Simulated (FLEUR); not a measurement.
**1 ML Fe on W(001), 3 substrate layers: from one collinear state to anisotropy**

Aim: the anisotropy of 1 ML Fe on W(001), 3 substrate layers from single passes in the potential of one collinear state.

Program: FLEUR MaX-R8.1. Level of theory: PBE; all-electron FLAPW film, Dirac cores, scalar-relativistic bands. Results are calculated unless marked as measured.

### 1. Starting point

The cell holds 4 atoms: 3 W and 1 Fe. Its edges and angles: a = 3.165 Å, b = 3.165 Å, c = 18.694 Å, α = 90.0°, β = 90.0°, γ = 90.0°. Vacuum lies along c.

As a file:

```cif
data_structure
_symmetry_space_group_name_H-M 'P 1'
_symmetry_Int_Tables_number 1
_cell_length_a 3.1647
_cell_length_b 3.1647
_cell_length_c 18.6939
_cell_angle_alpha 90.000
_cell_angle_beta 90.000
_cell_angle_gamma 90.000
_cell_volume 187.22
loop_
_atom_site_label
_atom_site_type_symbol
_atom_site_fract_x
_atom_site_fract_y
_atom_site_fract_z
_atom_site_occupancy
W1 W 0.00000 0.00000 0.37445 1
W2 W 0.50000 0.50000 0.45910 1
W3 W 0.00000 0.00000 0.54375 1
Fe4 Fe 0.50000 0.50000 0.61564 1
```

It is built of layers of W (space group 229) and Fe (space group 229).

### 2. The magnetic state

The force theorems are single passes in this state's potential, so it has to be converged first.

No symmetry is used, so that later steps may turn the spins freely; k and −k are joined. FLEUR takes the sheet as a true film: the images along c are dropped, heights are typed in bohr, and the vacuum on both sides is semi-infinite. inpgen writes inp.xml from crystal.txt; cutoffs, mixing, functional, smearing and local orbitals are then set in the file. The k list scf (kpts.xml, not shown) is a Γ-centred 10×10×1 mesh; where the ranks do not divide the number of points, some are split in two of half the weight.

inp.xml

```
<?xml version="1.0" encoding="UTF-8" standalone="no"?>
<fleurInput fleurInputVersion="0.39">
   <comment>
      FeW3
   </comment>
   <calculationSetup>
      <cutoffs Kmax="3.6" Gmax="10.8" GmaxXC="10.8" numbands="0"/>
      <scfLoop itmax="140" minDistance="0.00002" maxIterBroyd="15" imix="Anderson" alpha="0.03" precondParam="0.0" spinf="2.0" sdNocoIR="T"/>
      <coreElectrons ctail="F" frcor="F" kcrel="0" coretail_lmax="0"/>
      <xcFunctional name="pbe" relativisticCorrections="F"/>
      <magnetism jspins="2" l_noco="F" l_ss="F">
         <qss>0.0 0.0 0.0</qss>
         <mtNocoParams l_mperp="F" l_mtNocoPot="F" l_relaxSQA="F" mag_mixing_scheme="0" mix_RelaxWeightOffD="1.0" l_constrained="F" mix_constr="1.0"/>
         <sourceFreeMag l_sourceFree="F" l_scaleMag="F" mag_scale="1.0"/>
      </magnetism>
      <soc l_soc="F" theta="0.0" phi="0.0" spav="F"/>
      <expertModes spex="0" secvar="F"/>
      <geometryOptimization l_f="F" forcealpha="1.0" forcemix="BFGS" epsdisp="0.00001" epsforce="0.00001"/>
      <ldaU l_linMix="F" mixParam="0.05" spinf="1.0"/>
   </calculationSetup>
   <cell>
      <bzIntegration valenceElectrons="58.0" mode="hist" fermiSmearingEnergy="0.00183747">
         <kPointListSelection listName="scf"/>
         <xi:include xmlns:xi="http://www.w3.org/2001/XInclude" href="kpts.xml"> </xi:include>
      </bzIntegration>
      <xi:include xmlns:xi="http://www.w3.org/2001/XInclude" href="sym.xml"> </xi:include>
      <filmLattice scale="1.0" dVac="14.0" dTilda="16.5">
         <bravaisMatrixFilm>
            <row-1>    5.9803973692603734     0.0000000000000000</row-1>
            <row-2>    0.0000000000000000     5.9803973692603734</row-2>
         </bravaisMatrixFilm>
         <vacuumEnergyParameters vacuum="1" spinUp="-.25" spinDown="-.25"/>
         <vacuumEnergyParameters vacuum="2" spinUp="-.25" spinDown="-.25"/>
      </filmLattice>
   </cell>
   <atomSpecies>
      <species name="Tungsten (W)" element="W" atomicNumber="74">
         <mtSphere radius="2.34" gridPoints="773" logIncrement="0.017"/>
         <atomicCutoffs lmax="8" lnonsphr="6"/>
         <electronConfig flipSpins="F">
            <coreConfig>(1s1/2) (2s1/2) (2p1/2) (2p3/2) (3s1/2) (3p1/2) (3p3/2) (4s1/2) (3d3/2) (3d5/2) (4p1/2) (4p3/2) (4d3/2) (4d5/2) (4f5/2) (4f7/2)</coreConfig>
            <valenceConfig>(5s1/2) (5p1/2) (5p3/2) (6s1/2) (5d3/2) (5d5/2)</valenceConfig>
            <stateOccupation state="(5d3/2)" spinUp="0.800000" spinDown="0.800000"/>
            <stateOccupation state="(5d5/2)" spinUp="1.200000" spinDown="1.200000"/>
         </electronConfig>
         <energyParameters s="6" p="6" d="5" f="5"/>
         <lo type="SCLO" l="0" n="5" eDeriv="0"/>
         <lo type="SCLO" l="1" n="5" eDeriv="0"/>
      </species>
      <species name="Iron (Fe) 2.800" element="Fe" atomicNumber="26">
         <mtSphere radius="2.34" gridPoints="773" logIncrement="0.016"/>
         <atomicCutoffs lmax="8" lnonsphr="6"/>
         <electronConfig flipSpins="F">
            <coreConfig>(1s1/2) (2s1/2) (2p1/2) (2p3/2)</coreConfig>
            <valenceConfig>(3s1/2) (3p1/2) (3p3/2) (4s1/2) (3d3/2) (3d5/2)</valenceConfig>
            <stateOccupation state="(3d3/2)" spinUp="1.4" spinDown="1.0"/>
            <stateOccupation state="(3d5/2)" spinUp="3.0" spinDown="0.6"/>
         </electronConfig>
         <energyParameters s="4" p="4" d="3" f="4"/>
         <lo type="SCLO" l="0" n="3" eDeriv="0"/>
         <lo type="SCLO" l="1" n="3" eDeriv="0"/>
      </species>
   </atomSpecies>
   <atomGroups>
      <atomGroup species="Tungsten (W)">
         <filmPos label="                   1">.0000000000 .0000000000 -4.2601022386</filmPos>
         <force calculate="T" relaxXYZ="TTT"/>
         <nocoParams  alpha="0.0" beta="0.0"/>
      </atomGroup>
      <atomGroup species="Tungsten (W)">
         <filmPos label="                   2">1.000/2.000 1.000/2.000 -1.2698738332</filmPos>
         <force calculate="T" relaxXYZ="TTT"/>
         <nocoParams  alpha="0.0" beta="0.0"/>
      </atomGroup>
      <atomGroup species="Tungsten (W)">
         <filmPos label="                   3">.0000000000 .0000000000 1.7203192458</filmPos>
         <force calculate="T" relaxXYZ="TTT"/>
         <nocoParams  alpha="0.0" beta="0.0"/>
      </atomGroup>
      <atomGroup species="Iron (Fe) 2.800">
         <filmPos label="                   4">1.000/2.000 1.000/2.000 4.2601022386</filmPos>
         <force calculate="T" relaxXYZ="TTT"/>
         <nocoParams  alpha="0.0" beta="0.0"/>
      </atomGroup>
   </atomGroups>
   <output dos="F" band="F" slice="F">
      <bandDOS minEnergy="-.5*Htr" maxEnergy="0.5*Htr" sigma="0.015" storeEVData="T"/>
      <plotting iplot="0" polar="F">
         <plot TwoD="T" vec1="  1.0  0.0  0.0" vec2="  0.0  1.0  0.0" vec3="  0.0  0.0  1.0" zero="  0.0  0.0 -0.5" file="plot"/>
      </plotting>
      <moessbauerParams electricFieldGradient="F" isomerShift="F" coreHyperfine="F" valenceHyperfine="F"/>
   </output>
</fleurInput>
```

crystal.txt

```
FeW3
&input film=T cartesian=F /
3.16469000000  0.00000000000  0.00000000000
0.00000000000  3.16469000000  0.00000000000
0.00000000000  0.00000000000  1.00000000000
1.8897261246
1.0 1.0 1.0

4
74 0.00000000000  0.00000000000  -4.26010223855
74 0.50000000000  0.50000000000  -1.26987383322
74 0.00000000000  0.00000000000  1.72031924584
26 0.50000000000  0.50000000000  4.26010223855 : 2.800

&kpt div1=10 div2=10 div3=1 gamma=T /
```

Started as:

```console
$ OMP_NUM_THREADS=1 inpgen -f crystal.txt -nosym -noco > inpgen.log  # inp.xml is then edited as shown
$ OMP_NUM_THREADS=1 mpirun -n 4 fleur_MPI > fleur.log
```

The program printed:

```text
Welcome to FLEUR        (www.flapw.de)
      MaX-Release 8.1          (www.max-centre.eu)

 ========== k-point set info ==========
 Selected k-point list: scf
 k-point list type: mesh
 0 x 0 x 0
 Number of k points: 52

 ------------Calculation Setup---------------------------
 Number of MPI-tasks      :            4
 Number of PE/node        :            4
 Number of OMP-threads    :            1
 k-points in parallel     :            4
 pe's per k-point         :            1
 No of k-point loops      :           13
 Eigenvalue solver        :       lapack
 Number of basis functions:          503
 Approximate size of matrices (H+S) per k-point:         0.008 GB
 --------------------------------------------------------
 Iteration:     1   Distance:      17.89884829 me/bohr^3
 Iteration:     2   Distance:      16.99261131 me/bohr^3
 Iteration:     3   Distance:      12.91420541 me/bohr^3
 Iteration:     4   Distance:      15.14231541 me/bohr^3
 Iteration:     5   Distance:      12.36742795 me/bohr^3
 Iteration:     6   Distance:      14.56169093 me/bohr^3
 Iteration:     7   Distance:       8.01805580 me/bohr^3
 Iteration:     8   Distance:       6.98502066 me/bohr^3
 Iteration:     9   Distance:       6.38174216 me/bohr^3
 Iteration:    10   Distance:       3.65801197 me/bohr^3
[... 35 iterations left out ...]
 Iteration:    46   Distance:       0.00109447 me/bohr^3
 Iteration:    47   Distance:       0.00038543 me/bohr^3
 Iteration:    48   Distance:       0.00051459 me/bohr^3
 Iteration:    49   Distance:       0.00037903 me/bohr^3
 Iteration:    50   Distance:       0.00011888 me/bohr^3
 Iteration:    51   Distance:       0.00009910 me/bohr^3
 Iteration:    52   Distance:       0.00011990 me/bohr^3
 Iteration:    53   Distance:       0.00003205 me/bohr^3
 Iteration:    54   Distance:       0.00002058 me/bohr^3
 Iteration:    55   Distance:       0.00001675 me/bohr^3

 ********************************************************************
 Run finished successfully
 Stop message:
   all done
 ********************************************************************

--- out.xml (last complete iteration) ---
<iteration numberForCurrentRun="   55" overallNumber="   55">
         [... left out ...]
         <bandgap value="0.0000000000" units="eV"/>
         <sumValenceSingleParticleEnergies value="-71.2892631921" units="Htr"/>
         <FermiEnergy value="-0.1589166044" units="Htr"/>
         <valenceDensity>
            <mtCharges spin="1">
               <mtCharge atomType="1" total="5.4944935" s="1.1447095" p="3.0052982" d="1.3337647" f="0.0090533"/>
               <mtCharge atomType="2" total="5.7492462" s="1.1610402" p="3.0643968" d="1.5039105" f="0.0168543"/>
               <mtCharge atomType="3" total="5.5605534" s="1.1514519" p="3.0533535" d="1.3352401" f="0.0171628"/>
               <mtCharge atomType="4" total="8.5112974" s="1.2130657" p="3.1309522" d="4.1581709" f="0.0070840"/>
            </mtCharges>
            <mtCharges spin="2">
               <mtCharge atomType="1" total="5.8242439" s="1.1549564" p="3.0146042" d="1.6431661" f="0.0097670"/>
               <mtCharge atomType="2" total="5.7184503" s="1.1594458" p="3.0720393" d="1.4640381" f="0.0193477"/>
               <mtCharge atomType="3" total="5.8241105" s="1.1608890" p="3.0686397" d="1.5747490" f="0.0170125"/>
               <mtCharge atomType="4" total="6.3175797" s="1.1821202" p="3.1315805" d="1.9923947" f="0.0091341"/>
            </mtCharges>
            <spinDependentCharge spin="1" total="29.7112625" interstitial="4.2296669" mtSpheres="25.3155906" vacuum1="0.0753448" vacuum2="0.0906602"/>
            <spinDependentCharge spin="2" total="28.2887378" interstitial="4.4568310" mtSpheres="23.6843843" vacuum1="0.0306565" vacuum2="0.1168659"/>
            <totalCharge value="58.0000002526"/>
         </valenceDensity>
         [... left out ...]
         <allElectronCharges>
            <spinDependentCharge spin="1" total="124.7112625" interstitial="4.2470987" mtSpheres="120.2981588" vacuum1="0.0753448" vacuum2="0.0906602"/>
            <spinDependentCharge spin="2" total="123.2887378" interstitial="4.4745046" mtSpheres="118.6667108" vacuum1="0.0306565" vacuum2="0.1168659"/>
            <totalCharge value="248.0000002887"/>
         </allElectronCharges>
         <magneticMomentsInMTSpheres units="muBohr">
            <globalMagMoment atomType="1" vec="0.00000   0.00000  -0.32963"/>
            <localMagMoment atomType="1" vec="0.00000   0.00000  -0.32963"/>
            <globalMagMoment atomType="2" vec="0.00000   0.00000   0.03079"/>
            <localMagMoment atomType="2" vec="0.00000   0.00000   0.03079"/>
            <globalMagMoment atomType="3" vec="0.00000   0.00000  -0.26343"/>
            <localMagMoment atomType="3" vec="0.00000   0.00000  -0.26343"/>
            <globalMagMoment atomType="4" vec="0.00000   0.00000   2.19372"/>
            <localMagMoment atomType="4" vec="0.00000   0.00000   2.19372"/>
         </magneticMomentsInMTSpheres>
         <moessbauerParams unitsHFF="kG" unitsIS="e/bohr^3" unitsEFG="Htr/bohr^2">
         </moessbauerParams>
         <totalEnergy value="   -49771.0622963181" units="Htr">
            <sumOfEigenvalues value="   -30564.8514567501">
               <coreElectrons value="-30493.5621935580"/>
               <valenceElectrons value="-71.2892631921"/>
            </sumOfEigenvalues>
            <densityCoulombPotentialIntegral value="-85154.4858164909"/>
            <densityEffectivePotentialIntegral value="-86504.0692700050"/>
            <chargeDenXCDenIntegral value="-1031.9509927289"/>
            <FockExchangeEnergyValence value="0.0000000000"/>
            <FockExchangeEnergyCore value="0.0000000000"/>
            <atomTypeDependentContributions atomType="1">
               <electronNucleiInteractionDifferentMTs value="20161.3004156044"/>
               <MadelungTerm value="-31.0174800766"/>
            </atomTypeDependentContributions>
            <atomTypeDependentContributions atomType="2">
               <electronNucleiInteractionDifferentMTs value="20164.1576594655"/>
               <MadelungTerm value="-28.5337623441"/>
            </atomTypeDependentContributions>
            <atomTypeDependentContributions atomType="3">
               <electronNucleiInteractionDifferentMTs value="20162.4802981707"/>
               <MadelungTerm value="-29.8004962056"/>
            </atomTypeDependentContributions>
            <atomTypeDependentContributions atomType="4">
               <electronNucleiInteractionDifferentMTs value="1519.6353826160"/>
               <MadelungTerm value="-4.1607141156"/>
            </atomTypeDependentContributions>
            <tkbTimesEntropy value="0.0012838205"/>
            <freeEnergy value="-49771.0635801386"/>
            <extrapolationTo0K value="-49771.0629382283"/>
         </totalEnergy>
         <densityConvergence units="me/bohr^3">
            <chargeDensity spin="1" distance="0.0000077612"/>
            <chargeDensity spin="2" distance="0.0000128092"/>
            <overallChargeDensity distance="0.0000167451"/>
            <spinDensity distance="0.0000129702"/>
         </densityConvergence>
      </iteration>
```

The job ended after 5.8 min (4 MPI ranks of Arm Neoverse V2, shared host; peak memory 1 GiB).

Spin moment in the muffin-tin sphere by atom:

| atom | spin moment in the muffin-tin sphere (μB) |
| --- | --- |
| W1 | -0.33 |
| W2 | 0.03 |
| W3 | -0.26 |
| Fe4 | 2.19 |

This step gave:

- free energy: -1354339.6350 eV
- program's band gap on this mesh (in a metal only a level spacing): 0 eV
- magnetization: 1.423 μB
- final state: ferromagnetic, with opposed induced moments

After 55 cycles the largest moment stands at 2.19 μB.

### 3. Anisotropy by the force theorem, rung 1

Anisotropy is a small difference, so it is taken from sums over occupied states at a frozen potential, where most errors cancel.

One pass with spin–orbit coupling for each direction, from the saved density. The k list mae (kpts.xml, not shown) is a Γ-centred 16×16×1 mesh.

inp.xml: that of step 2 with these lines changed.

```diff
@@ -6,4 +6,4 @@
    <calculationSetup>
-      <cutoffs Kmax="3.6" Gmax="10.8" GmaxXC="10.8" numbands="0"/>
-      <scfLoop itmax="140" minDistance="0.00002" maxIterBroyd="15" imix="Anderson" alpha="0.03" precondParam="0.0" spinf="2.0" sdNocoIR="T"/>
+      <cutoffs Kmax="3.6" Gmax="10.8" GmaxXC="10.8" numbands="138"/>
+      <scfLoop itmax="1" minDistance="0.00002" maxIterBroyd="15" imix="Anderson" alpha="0.03" precondParam="0.0" spinf="2.0" sdNocoIR="T"/>
       <coreElectrons ctail="F" frcor="F" kcrel="0" coretail_lmax="0"/>
@@ -15,3 +15,3 @@
       </magnetism>
-      <soc l_soc="F" theta="0.0" phi="0.0" spav="F"/>
+      <soc l_soc="T" theta="0.0" phi="0.0" spav="F"/>
       <expertModes spex="0" secvar="F"/>
@@ -22,3 +22,3 @@
       <bzIntegration valenceElectrons="58.0" mode="hist" fermiSmearingEnergy="0.00183747">
-         <kPointListSelection listName="scf"/>
+         <kPointListSelection listName="mae"/>
          <xi:include xmlns:xi="http://www.w3.org/2001/XInclude" href="kpts.xml"> </xi:include>
@@ -92,2 +92,5 @@
    </output>
+   <forceTheorem>
+      <MAE theta="0.0 1.5707963 1.5707963 0.7853982" phi="0.0 0.0 1.5707963 0.0"/>
+   </forceTheorem>
 </fleurInput>
```

Started as:

```console
$ OMP_NUM_THREADS=1 mpirun -n 4 fleur_MPI -warn_only > fleur.log
```

The program printed:

```text
[banner, memory and clock lines left out]
Welcome to FLEUR        (www.flapw.de)
      MaX-Release 8.1          (www.max-centre.eu)

 ========== k-point set info ==========
 Selected k-point list: mae
 k-point list type: mesh
 0 x 0 x 0
 Number of k points: 256

 [... set-up left out ...]
 ********************************************************************
 Run finished successfully
 Stop message:
   Forcetheorem MAE
 ********************************************************************

--- out.xml (force theorem) ---
<Forcetheorem_MAE Angles="4" units="Htr">
            <Angle theta="0.0000000" phi="0.0000000" ev-sum="-71.377526627"/>
            <Angle theta="1.5707963" phi="0.0000000" ev-sum="-71.377492684"/>
            <Angle theta="1.5707963" phi="1.5707963" ev-sum="-71.377492684"/>
            <Angle theta="0.7853982" phi="0.0000000" ev-sum="-71.377521922"/>
         </Forcetheorem_MAE>
```

Elapsed: 2.8 min, on 4 MPI ranks; peak memory 1.6 GiB.

Anisotropy energies, by row:

| axis | x | y | z | band energy less the first axis' (meV a cell) |
| --- | --- | --- | --- | --- |
| z | 0 | 0 | 1 | 0 |
| x | 1 | 0 | 0 | 0.9236 |
| y | 0 | 1 | 0 | 0.9236 |
| 45 degrees from z toward x | 0.7071 | 0 | 0.7071 | 0.128 |

Shape anisotropy is not in these numbers.

### 4. Anisotropy by the force theorem, rung 2

A second rung shows how far the first can be trusted.

The k list mae (kpts.xml, not shown) is a Γ-centred 27×27×1 mesh.

inp.xml is that of step 3.

The program printed:

```text
[banner, memory and clock lines left out]
Welcome to FLEUR        (www.flapw.de)
      MaX-Release 8.1          (www.max-centre.eu)

 ========== k-point set info ==========
 Selected k-point list: mae
 k-point list type: mesh
 0 x 0 x 0
 Number of k points: 732

 [... set-up left out ...]
 ********************************************************************
 Run finished successfully
 Stop message:
   Forcetheorem MAE
 ********************************************************************

--- out.xml (force theorem) ---
<Forcetheorem_MAE Angles="4" units="Htr">
            <Angle theta="0.0000000" phi="0.0000000" ev-sum="-71.377468859"/>
            <Angle theta="1.5707963" phi="0.0000000" ev-sum="-71.377466910"/>
            <Angle theta="1.5707963" phi="1.5707963" ev-sum="-71.377466910"/>
            <Angle theta="0.7853982" phi="0.0000000" ev-sum="-71.377472781"/>
         </Forcetheorem_MAE>
```

Wall time 8 min (4 MPI ranks); peak memory 3.6 GiB; 32 min of CPU time.

Anisotropy energies, by row:

| axis | x | y | z | band energy less the first axis' (meV a cell) |
| --- | --- | --- | --- | --- |
| z | 0 | 0 | 1 | 0 |
| x | 1 | 0 | 0 | 0.05303 |
| y | 0 | 1 | 0 | 0.05303 |
| 45 degrees from z toward x | 0.7071 | 0 | 0.7071 | -0.1067 |

[end of part 1 of 2]

[Logs and program files are shortened in this print: banners, set-up blocks, solver, clock and traceback lines can be left out without a mark of their own.]

[Logs are printed without paths, hosts, clocks, repeated set-up lines and the standing remarks that a program may print on its own settings, such as how far it seeks lower states.]

[Hosts, paths, dates, database ids (printed as entryN), source tags and the programs' standing remarks are cut or masked in the printed files.]

[Where a cell is said to come from a database of computed structures, the database is the Materials Project.]
